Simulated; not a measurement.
**MnSi$_{2}$ in I4/mmm**

```cif
data_Mn2Si4
_chemical_formula_sum 'Mn2 Si4'
_space_group_name_H-M_alt 'I4/mmm'
_space_group_IT_number 139
_space_group_name_Hall '-I 4 2'
_cell_length_a 3.10571
_cell_length_b 3.10571
_cell_length_c 7.36156
_cell_angle_alpha 90.000
_cell_angle_beta 90.000
_cell_angle_gamma 90.000
loop_
_atom_site_label
_atom_site_type_symbol
_atom_site_symmetry_multiplicity
_atom_site_Wyckoff_symbol
_atom_site_fract_x
_atom_site_fract_y
_atom_site_fract_z
_atom_site_occupancy
Mn1 Mn 2 a 0.00000 0.00000 0.00000 1
Si1 Si 4 e 0.00000 0.00000 0.33726 1
```

### Question
Describe the stacking of atomic layers parallel to (110) and the surface mesh of an ideal cut.

### Answer
Surface mesh 4.286 Å × 4.286 Å, angle 118.4°, area 16.17 Å². The stacking repeats (up to a lateral shift) every 2.196 Å. Layers (atoms within 0.1 Å grouped), per mesh:

| layer | height (Å) | atoms | gap to next (Å) |
|---|---|---|---|
| 1 | 0.00 | Mn Si2 | 2.20 |

Relaxed structure: PBE, magnetic, in a state not proven the lowest, no dispersion term. This is a model phase: the elements were set into a structure type, and it need not exist. Analysis: spglib and pymatgen, 0.01 Å.
